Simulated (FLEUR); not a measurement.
FLEUR run on C (P6/mmm, 3 atoms in the cell): self-consistent single point.

Method: FLEUR with PBEsol, all-electron FLAPW (FLEUR), scalar-relativistic valence.

The change in words: lattice scaled by 1.03; Kmax: 4.5 1/bohr → 3.49 1/bohr; Gmax: 18 1/bohr → 14 1/bohr; GmaxXC: 18 1/bohr → 14 1/bohr. Reference geometry:
```xyz
3
Lattice="3.4527 0.0000 0.0000 -1.7264 2.9902 0.0000 0.0000 0.0000 2.1000" Properties=species:S:1:pos:R:3 pbc="T T T"
C      0.0000     0.0000     0.0000
C      0.0000     1.9934     1.0500
C      1.7264     0.9967     1.0500
```

Reference input (self-consistent single point, DFT, PBEsol, all-electron FLAPW (FLEUR), scalar-relativistic valence): Kmax = 4.5 1/bohr; GmaxXC = 18 1/bohr; xcFunctional = PBEs; jspins = 1; l_soc = F; mode = hist; fermiSmearingEnergy = 0.00367493 Htr; mesh (inpgen div1-3) = 9 9 12; inpgen gamma flag = true; Gmax = 18 1/bohr; numbands = 0; maxIterBroyd = 25. This run's input differs from it in these lines:

```diff
@@ -3,5 +3,5 @@
 &input film=f /
-6.5247273599 0.0000004609 0.0000000000
--3.2623640791 5.6505794160 0.0000000000
-0.0000000000 0.0000000000 3.9684456487
+6.7204693604 0.0000003706 0.0000000000
+-3.3602350012 5.8200970062 0.0000000000
+0.0000000000 0.0000000000 4.0874983946
 1.0
@@ -25,3 +25,3 @@
    <calculationSetup>
-      <cutoffs Kmax="4.5" Gmax="18.0" GmaxXC="18.0" numbands="0"/>
+      <cutoffs Kmax="3.49" Gmax="14.0" GmaxXC="14.0" numbands="0"/>
       <scfLoop itmax="100" minDistance="0.00001" maxIterBroyd="25" imix="Anderson" alpha="0.05" precondParam="0.0" spinf="2.0"/>
@@ -45,5 +45,5 @@
          <bravaisMatrix>
-            <row-1>    6.5247273599000000     0.0000004609000000     0.0000000000000000</row-1>
-            <row-2>   -3.2623640791000001     5.6505794160000002     0.0000000000000000</row-2>
-            <row-3>    0.0000000000000000     0.0000000000000000     3.9684456486999999</row-3>
+            <row-1>    6.7204693604000001     0.0000003706000000     0.0000000000000000</row-1>
+            <row-2>   -3.3602350012000000     5.8200970062000001     0.0000000000000000</row-2>
+            <row-3>    0.0000000000000000     0.0000000000000000     4.0874983945999999</row-3>
          </bravaisMatrix>
```

The program printed (abridged):

```
 Iteration:     1   Distance:       5.82919653 me/bohr^3
 Iteration:     2   Distance:       5.35343440 me/bohr^3
 Iteration:     3   Distance:       3.15170454 me/bohr^3
 Iteration:     4   Distance:       0.92637360 me/bohr^3
 Iteration:     5   Distance:       0.50822178 me/bohr^3
   [... 4 lines left out ...]
 Iteration:    10   Distance:       0.00052315 me/bohr^3
 Iteration:    11   Distance:       0.00031721 me/bohr^3
 Iteration:    12   Distance:       0.00003504 me/bohr^3
 Iteration:    13   Distance:       0.00000098 me/bohr^3
 Run finished successfully
 Stop message:
   Structural relaxation: Done

[file out, last iteration]
             iter=     14
[...]
          total density-effective poten   -1.6907687655E+02
          total charge density-energy d   -1.5194364451E+01
 Updated energy parameters for spin:           1
[...]
 fermi energy and band-weighting factors:
    0.571395    0.572125

[...]
FERMIE:
          first approx. to ef    (T=0)  :   0.285934 htr   (energy of the highest occ. eigenvalue)
          number of occ. states  (T=0)  :        517
          first approx. to seigv (T=0)  :   0.483387 htr
          sum of weights of occ. states :   6.023663
          sum of semicore charge        :   0.000000 e
FERHIS:  Fermi-Energy by histogram:
          bandgap                     :   0.001449 htr
   [... lines left out ...]
          charge neutrality (T=0)     :   0.047325    (zero if the highest occ. eigenvalue is "entirely" occupied)
     EF_NEWTON:  Adjust Fermi-Energy by Newton-Method.
 Direct bandgap for spin            1 :    1.3484872782301094E-002  Htr
 ---->    free energy=                      -113.3631408093 htr
   [... lines left out ...]
      extrapolation for T->0
 ---->    total electron energy=            -113.3625337099 htr
 ***** TOTAL FORCES ON ATOMS *****
 TOTAL FORCE FOR ATOM TYPE=  1  X=  0.000   Y=  0.000   Z=  0.000
                       FX_TOT= 0.000000 FY_TOT= 0.000000 FZ_TOT= 0.000000
 TOTAL FORCE FOR ATOM TYPE=  2  X=  3.360   Y= -1.940   Z=  2.044
                       FX_TOT= 0.000000 FY_TOT= 0.000000 FZ_TOT= 0.000000
 Structural relaxation: Done
```

The run converged in 13 iterations. FLEUR gives forces in its relaxation mode, with a further iteration, so its stop message speaks of a relaxation. Against the reference run the free energy goes up by 164 meV/atom.

The starting cell was generated: these elements placed on a structure prototype, without a prior relaxation; it need not be a known phase or ordering of this composition. For this run, on top of that: lattice scaled by 1.03. Values depend on the basis (sphere radii, cutoffs, local orbitals), which need not be converged. The log's line on a gap gives a spacing of levels on this mesh, which the program prints for metals too.

Cost on one core of a shared machine: roughly 30 s.
